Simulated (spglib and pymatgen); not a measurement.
# Ho3TaO7 in C222₁

Space group C222₁ (No. 20); a = 7.485 Å, b = 10.434 Å, c = 7.383 Å, α = 90.00°, β = 90.00°, γ = 90.00°

```
atom  site  symmetry       x       y       z
----  ----  --------  ------  ------  ------
Ho      4a       2..  0.4649  0.0000  0.0000
Ho      8c         1  0.2675  0.2673  0.2405
Ta      4a       2..  0.9985  0.0000  0.0000
O       4b       .2.  0.0000  0.0703  0.7500
O       4b       .2.  0.0000  0.6396  0.2500
O       4b       .2.  0.0000  0.3709  0.2500
O       8c         1  0.2067  0.1230  0.0243
O       8c         1  0.1795  0.1289  0.4539
```

Problem. Decompose the zone-centre vibrations into irreducible representations and say which are IR or Raman active.

Solution. Point group 222, 22 atoms in the primitive cell, 66 modes. Γ = 14A + 19B1 + 16B2 + 17B3. Acoustic: B1 + B2 + B3. IR active: 18B1 + 15B2 + 16B3. Raman active: 14A + 18B1 + 15B2 + 16B3. Silent: none. (Labels as in phonopy's character tables, standard setting.)

Coordinates from mp-31416 of the Materials Project (computed, not measured). By spglib and pymatgen, symprec 0.01 Å.
